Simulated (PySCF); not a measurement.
Gas-phase reaction: 2 SnCl2 + F2 ⇌ SnF2 + SnCl4

Energies from PySCF, thermal terms from the rigid-rotor harmonic-oscillator model, ideal gas at 1 bar. † marks an energy on the PBE0/def2-TZVP geometry and frequencies. MP2 and CCSD(T) freeze the core. All species are closed-shell singlets. Sn: scalar-relativistic def2 core potential, no spin-orbit coupling. MP2 isn't extrapolated to the basis-set limit; its ΔH°(298 K) is -632.3 kJ in def2-SVP and -625.5 kJ in def2-TZVPP. CCSD(T) isn't extrapolated to the basis-set limit; its ΔH°(298 K) is -581.7 kJ in def2-SVP and -596.5 kJ in def2-TZVPP. The harmonic model lacks anharmonicity and excited electronic states, which grow with temperature; levels with a mode under 35 cm⁻¹ are left out. Soft modes under 120 cm⁻¹ make the harmonic entropy rough for SnCl2, SnCl4.

ΔH° and ΔS° at 298 K: CCSD(T)/def2-SVP† -582 kJ, -164 J/K; CCSD(T)/def2-TZVPP† -596 kJ, -164 J/K; HF/def2-TZVP† -630 kJ, -164 J/K; M06-2X/def2-TZVP† -631 kJ, -164 J/K; MP2/def2-TZVPP† -626 kJ, -164 J/K.

Task: With the heat capacities included, give log10 K (1 bar) at 500, 1000, 1600, 2000, 2500 K from CCSD(T)/def2-SVP†, CCSD(T)/def2-TZVPP†, HF/def2-TZVP†, M06-2X/def2-TZVP†, MP2/def2-TZVPP†.

Result: 
| T (K) | CCSD(T)/def2-SVP† | CCSD(T)/def2-TZVPP† | HF/def2-TZVP† | M06-2X/def2-TZVP† | MP2/def2-TZVPP† |
|---|---|---|---|---|---|
| 500 | 52.3 | 53.8 | 57.3 | 57.4 | 56.8 |
| 1000 | 22.1 | 22.9 | 24.6 | 24.7 | 24.4 |
| 1600 | 11.0 | 11.5 | 12.5 | 12.6 | 12.4 |
| 2000 | 7.3 | 7.7 | 8.5 | 8.6 | 8.4 |
| 2500 | 4.4 | 4.7 | 5.4 | 5.4 | 5.3 |
